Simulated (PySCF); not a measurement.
Computed shifts of a molecule C4H4OSi, PBE/pcSseg-1 (PySCF), GIAO, gas phase, atoms alike by connectivity averaged where their shifts nearly agree, in ppm (number of nuclei): ²⁹Si: -64.3 (1). ¹³C: 100.4 (2), 88.5 (2). ¹H: 5.10 (1), 2.55 (2), 1.61 (1). References: ²⁹Si against TMS (σ = 335.4 ppm); ¹⁷O against H2O (σ = 334.3 ppm); ¹³C against TMS (σ = 182.0 ppm); ¹H against TMS (σ = 31.49 ppm), references at their B3LYP-D3(BJ)/def2-TZVP geometries, non-relativistic. Geometry: TPSSh-D3(BJ)/def2-SVP. The values are those of a single conformer.

Task: Identify the compound among the candidates.
A) C#C[SiH](O)C#C
B) C#CC1=CO[SiH2]1
C) C#C[Si@@H]1C=CO1
D) C#CC1=C[SiH2]O1

Result: A, C#C[SiH](O)C#C
